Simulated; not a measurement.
**Screened interactions in AuS2 (1T sheet)**

Wanted: the parameters of a Hubbard-Kanamori model for AuS2 (1T sheet).

Program: an electronic-structure code. Level of theory: non-magnetic LDA, then constrained RPA, plane waves, PAW. Results are calculated unless marked as measured.

### Step 1. The starting structure

The cell holds 3 atoms: 1 Au and 2 S. Cell: a = 3.538 Å, b = 3.538 Å, c = 29.688 Å, α = 90.0°, β = 90.0°, γ = 120.0°. Vacuum lies along c.

Coordinates:

```cif
data_structure
_symmetry_space_group_name_H-M 'P 1'
_symmetry_Int_Tables_number 1
_cell_length_a 3.5375
_cell_length_b 3.5375
_cell_length_c 29.6878
_cell_angle_alpha 90.000
_cell_angle_beta 90.000
_cell_angle_gamma 120.000
_cell_volume 321.74
loop_
_atom_site_label
_atom_site_type_symbol
_atom_site_fract_x
_atom_site_fract_y
_atom_site_fract_z
_atom_site_occupancy
Au1 Au 0.00000 0.00000 0.31905 1
S2 S 0.33333 0.66667 0.36381 1
S3 S 0.66667 0.33333 0.27429 1
```

The structure was relaxed with LDA. The structure was generated from a model, not taken from a measurement. The runs that relaxed it are not among those shown. The program's search for lower electronic states was switched off, so nothing shows that the state found is the lowest. Spin-orbit coupling is left out unless a step names it. The default PAW set here is soft_2. Its files were made with PBE. The Coulomb interaction is cut off across the vacuum.

### Step 2. LDA bands and orbital weights

This step: DFT, LDA, plane waves, PAW.

input.yaml reads:

```yaml
crystal:
  lattice:
    - [0.0, 2.50139592, 2.50139592]
    - [2.50139592, -2.50139592, 0.0]
    - [17.14028275, 17.14028275, -17.14028275]
  atoms:
    - { symbol: Au, position: [0.0, 0.0, 0.3190518394] }
    - { symbol: S, position: [0.3333333333, 0.6666666667, 0.3638116835] }
    - { symbol: S, position: [0.6666666667, 0.3333333333, 0.2742919953] }
  periodic: [true, true, false]
kpoints:
  mp_grid: { grid: [9, 9, 1] }
  band_path:
    path:
      - [0.0, 0.0, 0.0]
      - [0.5, 0.0, 0.0]
      - [0.33333333, 0.33333333, 0.0]
      - [0.0, 0.0, 0.0]
    npoints: 10
hamiltonian:
  xc: lda
scf:
  occupations: { method: gaussian, width: 0.08 }
  n_extra_bands: 19
  max_iter: 150
  lower_state_search: "off"
output:
  eigenvalues: true
  forces: true
  stress: true
  fatbands: true
  write_density: true
  write_potential: true
  elf: true
  volumetric_format: npy
```

Started as:

```bash
$ dft run input.yaml --threads 8 --pin off --max-ram 14745MiB --backend cpu --events-out ev --progress --plain --runs-dir out
```

Numbers of over 12 decimals in the logs are rounded to 6 here.

The program printed:

```text
scf.n_extra_bands = 19 over 16 filled bands (N_el = 31.0): the run solves 35 bands
Engine: dft, aarch64-unknown-linux-gnu
Pseudopotentials: kind: paw
Pseudopotential: Au, paw, valence charge 19, recommended cutoff 420 eV (normal), Au.paw
Pseudopotential: S, paw, valence charge 6, recommended cutoff 420 eV (normal), S.paw
Functional definition: SPW92
  exchange = slater_x
  correlation = pw_c
Crystal: 3 atoms, lattice volume = 321.739 Å³
Basis set: ecut = 420 eV, 6249 PW (Γ)
Bands: 35, of which v1, the nominal top of the filled ones, is band 16 counted from 1 (15 counted from 0)
Symmetry: 12 space group operations
Space group: P-3m1 (ITA 164), of the structure as read, at distance tolerance 6.9e-5 Å
k-points: 12 of 81
Non-local potential: Au, projectors of the file, l = 0: 3, l = 1: 2, l = 2: 2, l = 3: 1
Non-local potential: S, projectors of the file, l = 0: 2, l = 1: 2, l = 2: 2
PAW form: soft (Blöchl's): semilocal exchange-correlation on the pseudo side does not see the compensation charge
PAW frozen core: Au, regenerated for the run's functional, and the local potential with it (the file was generated under x = pbe(κ = 0.804, μ = 0.219515), c = pbe(β = 0.066725))
PAW frozen core: S, regenerated for the run's functional, and the local potential with it (the file was generated under x = pbe(κ = 0.804, μ = 0.219515), c = pbe(β = 0.066725))
PAW one-centre angular grid: Au, 590 points (default); XC on 64 Gauss nodes
PAW one-centre angular grid: S, 110 points (default); XC on 64 Gauss nodes
Initial density: superposition of atomic densities (neutral atoms: chi_scale 0, normalization atom), corrected by the library's trained network
Initial wavefunctions: pseudopotential atomic-orbital guess
Functional: x = slater, c = lda
SCF iter   1: F=—  HF=-14603.087487 eV  |F-HF|=—  |Δ(HF+E_count)|=         —  Δρ=3.20e-3  dr2=5.39e-2  ethr=1.77e-3  ⟨swp⟩=12.7  Hψ=3544  notcnv=0  defer=92
preconditioner: auto → LDOS  [metal: Δε(μ)=0.024 eV  Ē_g=14.572 eV  σ=0.080 eV  W_gap=0.17  n_scr=16 (ndim 8)  ℏωp=9.9 eV  f_vac=0.781  D(μ)=3.00/eV (n_scr^D=12)  β→1.0]
SCF iter   2: F=—  HF=-14603.081378 eV  |F-HF|=—  |Δ(HF+E_count)|=   6.11e-3  Δρ=2.14e-3  dr2=1.75e-2  ethr=1.74e-4  ⟨swp⟩=3.8  Hψ=838  notcnv=0  defer=158
SCF iter   3: F=—  HF=-14603.077393 eV  |F-HF|=—  |Δ(HF+E_count)|=   3.99e-3  Δρ=7.88e-4  dr2=4.39e-3  ethr=5.64e-5  ⟨swp⟩=2.9  Hψ=525  notcnv=0  defer=158
SCF iter   4: F=—  HF=-14603.076990 eV  |F-HF|=—  |Δ(HF+E_count)|=   4.03e-4  Δρ=3.52e-4  dr2=6.70e-4  ethr=1.42e-5  ⟨swp⟩=2.9  Hψ=446  notcnv=0  defer=158
SCF iter   5: F=—  HF=-14603.077070 eV  |F-HF|=—  |Δ(HF+E_count)|=   7.96e-5  Δρ=1.06e-4  dr2=6.47e-5  ethr=2.16e-6  ⟨swp⟩=2.6  Hψ=449  notcnv=0  defer=158
SCF iter   6: F=—  HF=-14603.077074 eV  |F-HF|=—  |Δ(HF+E_count)|=   3.95e-6  Δρ=2.19e-5  dr2=1.34e-6  ethr=2.09e-7  ⟨swp⟩=2.9  Hψ=614  notcnv=0  defer=158
SCF iter   7: F=—  HF=-14603.077077 eV  |F-HF|=—  |Δ(HF+E_count)|=   3.17e-6  Δρ=5.18e-6  dr2=1.09e-7  ethr=4.32e-9  ⟨swp⟩=3.5  Hψ=608  notcnv=0  defer=158
SCF iter   8: F=-14603.077077 eV  HF=-14603.077077 eV  |F-HF|=3.91e-9  |Δ(HF+E_count)|=   5.93e-8  Δρ=1.03e-6  dr2=8.57e-9  ethr=3.23e-10  ⟨swp⟩=30.1  Hψ=5159  notcnv=0
SCF 1 converged in 8 iterations: F = -14603.077077 eV  dr2 = 8.57e-9
  greatest PAW one-centre occupation: 1.003 electrons in one spin orbital (limit 2), on the Au atom at site 0 (counted from 0), in its partial waves of l = 0
NSCF: frozen V_eff on 31 k-points
WARN: The output density's exchange-correlation potential varies sharply where the density is thin. Do not read a vacuum level from v_tot or v_xc, or from such a field of the output density. On a cell that repeats whose density bears no net charge and no dipole along the vacuum's axis use v_es (v_loc + v_h of the components); under efield.dipole_correction with no amplitude use v_es + v_field, which holds any externa [...]
SCF converged after 8 iterations
Free energy (F): -14603.077077 eV
Harris-Foulkes:  -14603.077077 eV  (|F-HF|=3.91e-9)
Internal energy: -14603.067404 eV  (E = F + TS)
E sigma→0 (E₀):  -14603.072240 eV
Entropy (-TS):   -0.009673 eV (-3.224 meV/atom)
Fermi energy:    -5.541096 eV
--- Per-component energies (eV) ---
  E_band       = -879.955207
  E_kinetic    = 815.174437
  E_local      = -53289.431086  (includes V_loc(G=0)·N_el)
  E_nonlocal   = 138.666001
  E_hartree    = 26139.745218
  E_xc         = -418.007520
  E_vxc        = -448.906995  (∫ρ·V_xc dr)
  E_paw        = -10558.846908  (= ΣΔE_a)
  E_vpaw       = -374.934363  (= ΣTr[D̂ρ^β])
  E_aug_tail   = 0.001327  (compensation charges beyond the density's cutoff)
  E_ewald      = 22568.802013
  E_core_change = 0.829113  (= ΣΔE_core)
  E_smearing   = -0.009673  (= −TS)
  E_closure    = 0.000000  (closes the sum)
  Σ components = -14603.077077   (vs F -14603.077077, Δ=0.00e0)
--- Forces (eV/Å), atoms counted from 1 ---
  atom   1  Au     0.00000000     0.00000000     0.00000000
  atom   2  S     -0.00107681    -0.00107681     0.00107681
  atom   3  S      0.00107681     0.00107681    -0.00107681
  max |Σ_I F_I| component: 1.86e-17 eV/Å
--- 2D stress c σ (N/m, compression-positive) ---
        0.036742      -0.018371       0.018371
       -0.018371       0.036742       0.018371
        0.018371       0.018371       0.036742
  P = ½ c Tr σ = 0.0551 N/m
--- Band table (eV; the first three rows and the last of 12) ---
  k-point 0: bands = [... 12 lower, -7.5662, -6.8888, -6.8888, -4.4406, -4.4406, -1.6531 (-1.6531°), -0.9593 (-0.9593°), -0.4170 (-0.4206°), ... 15 higher]
  k-point 1: bands = [... 12 lower, -7.3863, -7.1546, -6.9366, -5.1078, -4.5928, -1.1791 (-1.1792°), -0.4175 (-0.4182°), -0.1398 (-0.1426°), ... 15 higher]
  k-point 2: bands = [... 12 lower, -7.6986, -7.2424, -7.2262, -5.8820, -4.7804, -0.7929 (-0.7929°), -0.1881 (-0.1883°), 0.2037 (0.2024°), ... 15 higher]
  k-point 11: bands = [... 12 lower, -9.2032, -8.3520, -8.3520, -5.5265, -5.5265, -0.9370, 1.6737, 1.6737, ... 15 higher]
  ° read free of the cell's end (the report's vacuum.weakly_bound_levels)
  °? not known for the slab's own: over its row's bound_up_to_ev there, or no deeper under its free states than its continued_xc_part_ev in size
```

It took 5 s on 8 threads of Arm Neoverse V1, shared host; peak memory 0.79 GiB; 32 s of CPU time.

The electronic bands at the labelled points (eV, zero at the Fermi level):

```tsv
point	band 12	band 13	band 14	band 15	band 16	band 17	band 18	band 19
Γ	-3.29	-2.03	-1.35	-1.35	1.10	1.10	3.89	4.58
halfway	-4.22	-2.35	-1.81	-1.80	-0.32	0.75	4.51	5.53
M	-4.77	-4.10	-2.96	-2.77	0.61	0.85	3.37	5.15
halfway	-4.76	-4.23	-2.72	-2.71	0.13	0.46	4.10	6.25
K	-5.01	-3.66	-2.81	-2.81	0.01	0.01	4.60	7.21
halfway	-4.41	-2.50	-2.41	-1.62	-0.01	0.15	4.96	5.92
Γ	-3.29	-2.03	-1.35	-1.35	1.10	1.10	3.89	4.58
```

Of the projections kept (Au 5d, S 3p), the largest for each band there; the rest of the weight can lie on other orbitals:

```tsv
point	band 12	band 13	band 14	band 15	band 16	band 17	band 18	band 19
Γ	S 3p 0.44	S 3p 0.99	S 3p 0.98	S 3p 0.98	S 3p 0.80	S 3p 0.80	S 3p 0.15	-
M	Au 5d 0.85	Au 5d 0.57	S 3p 0.96	S 3p 0.96	S 3p 0.71	S 3p 0.79	S 3p 0.31	S 3p 0.01
K	Au 5d 0.89	S 3p 0.96	S 3p 0.65	S 3p 0.65	S 3p 0.73	S 3p 0.73	S 3p 0.36	S 3p 0.03
Γ	S 3p 0.44	S 3p 0.99	S 3p 0.98	S 3p 0.98	S 3p 0.80	S 3p 0.80	S 3p 0.15	-
```

Valence density in the ca plane at fractional y = 0.000, with atoms of Au within 0.2 Å of it. It is the smooth field of the valence electrons, not physical close to the nuclei.

Values in units of 1e0 e/Å³, 5 rows by 16 columns, each cell a mean:
```
0.0 0.0 0.0 0.0 0.0 0.0 0.0 0.3 5.7 2.8 0.1 0.0 0.0 0.0 0.0 0.0
0.0 0.0 0.0 0.0 0.0 0.0 0.1 0.3 0.6 0.4 0.2 0.0 0.0 0.0 0.0 0.0
0.0 0.0 0.0 0.0 0.0 0.0 0.1 0.4 0.2 0.3 0.3 0.0 0.0 0.0 0.0 0.0
0.0 0.0 0.0 0.0 0.0 0.0 0.1 0.3 1.2 0.7 0.2 0.0 0.0 0.0 0.0 0.0
0.0 0.0 0.0 0.0 0.0 0.0 0.0 0.4 7.9 3.9 0.1 0.0 0.0 0.0 0.0 0.0
```
Columns run along c (16.0 Å, from fractional 0.03 to 0.57 of the cell), rows up along a (3.5 Å). Atoms in or near the plane, at fractional coordinates: Au at (0.32, 0.00).

ELF in the ca plane at fractional y = 0.000, with atoms of Au within 0.2 Å of it. It is the smooth field of the valence electrons, not physical close to the nuclei.

Ten even steps from '0' (0.00) to '9' (0.74), each cell a mean:
```
00000000000000000001247887531000000000000000
00000000000000000112334665332210000000000000
00000000000000002356653333466642100000000000
00000000000000014799984223689985200000000000
00000000000000024799985213799986310000000000
00000000000000013578874323578864200000000000
00000000000000001234443554344421000000000000
00000000000000000001235776432100000000000000
00000000000000000001257998631000000000000000
```
Columns run along c (16.0 Å, from fractional 0.03 to 0.57 of the cell), rows up along a (3.5 Å). Atoms in or near the plane, at fractional coordinates: Au at (0.32, 0.00).

### Step 3. Constrained RPA: Au d + anion p, bands v10 to c1, 6×6×1 mesh, medium accuracy

Constrained RPA screens the interaction with every transition except those inside the target bands, which a later many-body model would treat itself.

This step: constrained RPA on LDA, plane waves, PAW.

input.yaml, the sections that differ from step 2:

```yaml
kpoints:
  mp_grid: { grid: [9, 9, 1] }
output:
  crpa:
    kmesh: [6, 6, 1]
    target_bands: [v10, c1]
    projections: [{ species: Au, l: d, shell: 5 }, { species: S, l: p, shell: 3 }]
  local_orbitals:
    kmesh: [12, 12, 1]
    orbitals: [{ species: Au, l: d, shell: 5 }, { species: S, l: p, shell: 3 }]
    window: { bands: [v10, c1] }
    seedname: lo
# crystal, hamiltonian, scf: as in step 2
```

The program printed:

```text
[...]
Crystal: 3 atoms, lattice volume = 321.739 Å³
Basis set: ecut = 420 eV, 6249 PW (Γ)
Bands: 35, of which v1, the nominal top of the filled ones, is band 16 counted from 1 (15 counted from 0)
Symmetry: 12 space group operations
[...]
k-points: 12 of 81
[...]
SCF iter   1: F=—  HF=-14603.087454 eV  |F-HF|=—  |Δ(HF+E_count)|=         —  Δρ=3.20e-3  dr2=5.39e-2  ethr=1.77e-3  ⟨swp⟩=12.7  Hψ=3544  notcnv=0  defer=92
[...]
SCF iter   8: F=-14603.077077 eV  HF=-14603.077077 eV  |F-HF|=4.44e-9  |Δ(HF+E_count)|=   5.88e-8  Δρ=1.07e-6  dr2=9.25e-9  ethr=3.23e-10  ⟨swp⟩=19.4  Hψ=3481  notcnv=0
SCF 1 converged in 8 iterations: F = -14603.077077 eV  dr2 = 9.25e-9
[...]
NSCF: frozen V_eff on 22 k-points
[...]
cRPA screening: q 1/36
cRPA screening: q 2/36
cRPA screening: q 6/36 (q-point 3)
cRPA screening: q 10/36 (q-point 4)
cRPA screening: q 12/36 (q-point 8)
cRPA screening: q 14/36 (q-point 9)
cRPA screening: q 18/36 (q-point 10)
cRPA screening: q 22/36 (q-point 11)
cRPA screening: q 26/36 (q-point 12)
cRPA screening: q 28/36 (q-point 15)
cRPA screening: q 30/36 (q-point 16)
cRPA screening: q 34/36 (q-point 17)
cRPA screening: q 36/36 (q-point 22)
SCF converged after 8 iterations
Free energy (F): -14603.077077 eV
[...]
Internal energy: -14603.067404 eV  (E = F + TS)
E sigma→0 (E₀):  -14603.072240 eV
Entropy (-TS):   -0.009673 eV (-3.224 meV/atom)
Fermi energy:    -5.541096 eV
[...]
--- Band table (eV; the first three rows and the last of 12) ---
  k-point 0: bands = [... 12 lower, -7.5662, -6.8888, -6.8888, -4.4406, -4.4406, -1.6531, -0.9593, -0.4170, ... 15 higher]
  k-point 1: bands = [... 12 lower, -7.3863, -7.1546, -6.9366, -5.1078, -4.5928, -1.1791, -0.4175, -0.1398, ... 15 higher]
  k-point 2: bands = [... 12 lower, -7.6986, -7.2424, -7.2262, -5.8820, -4.7804, -0.7929, -0.1881, 0.2037, ... 15 higher]
  k-point 11: bands = [... 12 lower, -9.2032, -8.3520, -8.3520, -5.5265, -5.5265, -0.9370, 1.6737, 1.6737, ... 15 higher]
  the weakly bound empty levels are not read free of the cell's end (no_gap_told)
--- cRPA (band scheme, projected local orbitals): target bands 7..17 (1-based), 11 Wannier function(s), 6×6×1 mesh, 34 bands' worth read of 39 solved, ecut_chi 136.0 eV, v(q+G=0) probe_charge, pair densities all_electron ---
  χ-basis size per q: N_G = 1146..1178
  window electrons = 19.0000, filled by tetrahedron_uncorrected; constrained ε̄⁻¹(q = 0, 0) head = 0.769685; min gauge Gram eig = 0.5931
  Kanamori averages over each shell's own Wannier functions (sites counted from 0, functions from 1):
  Each shell's averages of U are screened by what lies outside the whole window alone: parameters of one model of all the shells.
    Site 0, 5D, 5 of 5 d orbitals (Wannier functions 1, 2, 3, 4, 5; wannier90's mr 1, 2, 3, 4, 5):
      screened: U = 6.7558 eV, U' = 5.7751 eV, J = 0.4824 eV
      screened, to within: U = 1.5e-2 eV, U' = 1.5e-2 eV, J = 7.5e-4 eV
      bare: V = 16.3647 eV, V' = 15.0546 eV, J = 0.6449 eV
    Site 1, 3P, 3 of 3 p orbitals (Wannier functions 6, 7, 8; wannier90's mr 1, 2, 3):
      screened: U = 5.5343 eV, U' = 4.6539 eV, J = 0.4261 eV
      screened, to within: U = 1.4e-2 eV, U' = 1.4e-2 eV, J = 6.8e-4 eV
      bare: V = 12.0181 eV, V' = 10.6748 eV, J = 0.6483 eV
    Site 2, 3P, 3 of 3 p orbitals (Wannier functions 9, 10, 11; wannier90's mr 1, 2, 3):
      screened: U = 5.5343 eV, U' = 4.6539 eV, J = 0.4261 eV
      screened, to within: U = 1.4e-2 eV, U' = 1.4e-2 eV, J = 6.8e-4 eV
      bare: V = 12.0181 eV, V' = 10.6748 eV, J = 0.6483 eV
  Hermiticity witness max|P − P†| over intra, direct and exchange elements: 1.07e-14 eV (screened), 1.78e-15 eV (bare)
  Reality witness max|Im| over intra, direct and exchange elements: 1.52e-11 eV (screened), 3.79e-11 eV (bare)
```

Wall time 6.2 min (8 threads); peak memory 3 GiB; 48 min of CPU time.

This step gave:

```
U                                                 : 6.756 eV
U prime (inter-orbital)                           : 5.775 eV
J                                                 : 0.4824 eV
bare V                                            : 16.36 eV
bare J                                            : 0.6449 eV
stated bound on U                                 : 0.01473 eV
U over bare V                                     : 0.4128
electrons in the window                           : 19
head of the constrained inverse dielectric matrix : 0.7697
least eigenvalue of the projection's overlap      : 0.5931
target functions                                  : 11
bands in the sums                                 : 34
r.m.s. miss of the model bands                    : 1.71e-4 eV
width of the target bands                         : 8.953 eV
weight of the projected orbitals in the window    : 0.9365
```

On the Au d shell, screening brings the on-site interaction from 16.4 eV down to U = 6.76 eV.

Kanamori averages over each shell's functions. Crpa shells, by row:

```tsv
site	element	shell	orbitals	U (eV)	U' (eV)	J (eV)	bare V (eV)	bare V' (eV)	bare J (eV)	bound on U (eV)
1	Au	5D	5	6.756	5.775	0.4824	16.36	15.05	0.6449	0.01473
2	S	3P	3	5.534	4.654	0.4261	12.02	10.67	0.6483	0.01324
3	S	3P	3	5.534	4.654	0.4261	12.02	10.67	0.6483	0.01324
```

Projected local orbitals of the target window. Electronic bands along the path, in eV, zero at the Fermi level; # counts the bands kept:

```tsv
point	#6	#7	#8	#9	#10	#11
Γ	-3.29	-2.03	-1.35	-1.35	1.10	1.10
halfway	-4.22	-2.35	-1.81	-1.80	-0.32	0.75
M	-4.77	-4.10	-2.96	-2.77	0.61	0.85
halfway	-4.76	-4.23	-2.72	-2.71	0.13	0.46
K	-5.01	-3.66	-2.81	-2.81	0.01	0.01
halfway	-4.41	-2.50	-2.41	-1.62	-0.01	0.15
Γ	-3.29	-2.03	-1.35	-1.35	1.10	1.10
```

The same for Kohn-Sham, solved directly:

```tsv
point	#6	#7	#8	#9	#10	#11
Γ	-3.29	-2.03	-1.35	-1.35	1.10	1.10
M	-4.77	-4.10	-2.96	-2.77	0.61	0.85
K	-5.01	-3.66	-2.81	-2.81	0.01	0.01
Γ	-3.29	-2.03	-1.35	-1.35	1.10	1.10
```

Onsite levels, by row:

```tsv
orbital	level less Fermi level (eV)
Au1 dz2	-4.752
Au1 dxz	-5.343
Au1 dyz	-5.343
Au1 dx2-y2	-4.752
Au1 dxy	-5.343
S2 pz	-2.963
S2 px	-2.963
S2 py	-2.963
S3 pz	-2.963
S3 px	-2.963
S3 py	-2.963
```

Largest distinct elements between sites. Hoppings, by row:

```tsv
from	to	cell	distance (Å)	t (eV)
Au1 dz2	S3 pz	0 0 0	2.437	1.649
Au1 dx2-y2	S2 py	0 -1 0	2.437	-1.428
S2 px	Au1 dz2	0 0 0	2.437	-0.8245
S3 pz	S2 py	0 -1 0	3.352	-0.766
Au1 dxy	S2 py	0 0 0	2.437	-0.6767
S3 pz	S3 px	-1 -1 0	3.538	0.6565
Au1 dx2-y2	Au1 dx2-y2	0 1 0	3.538	-0.3506
S3 px	S2 px	0 0 0	3.352	0.3103
S2 py	S2 px	0 -1 0	3.538	-0.2775
S2 px	S2 px	0 -1 0	3.538	0.2758
Au1 dz2	Au1 dz2	1 0 0	3.538	-0.2402
Au1 dxy	Au1 dxy	0 -1 0	3.538	-0.2097
```

### Step 4. What came out

```yaml
au_d_anion_p: U 6.76 eV, U′ 5.78 eV, J 0.48 eV, bare V 16.4 eV
method: constrained RPA on non-magnetic LDA, 6×6×1 mesh, static; search for lower states off
```

What this shows: For Au d + anion p, screening cuts the on-site interaction from 16.36 eV to 6.76 eV (41 %), while J goes only from 0.64 eV to 0.48 eV: the monopole is screened far more than the multipoles. U − 2J differs from U′ by +0.02 eV, so the Kanamori relation holds well. The parent state is non-magnetic and the interaction static (zero frequency); U depends on the window and the orbitals, so it belongs to this model alone. The bands cross the Fermi level under this constraint, which need not be the crystal's state: magnetic order, correlation or a lattice distortion may open a gap. Spin-orbit coupling, which is strong for atoms this heavy, is left out. A window that holds the anion p bands defines a model with explicit ligands; its U belongs to that model and is not the U of DFT+U.

[Paths, hosts, dates, memory and timing lines, banners, echoed tables and standing remarks are left out of the program output.]

[Logs are printed without paths, hosts, clocks, repeated set-up lines and the standing remarks that a program may print on its own settings, such as how far it seeks lower states.]

[Runs of the session that timed out or met a known fault of the program may be left out.]

[Hosts, paths, dates, database ids (printed as entryN), source tags and the programs' standing remarks are cut or masked in the printed files.]
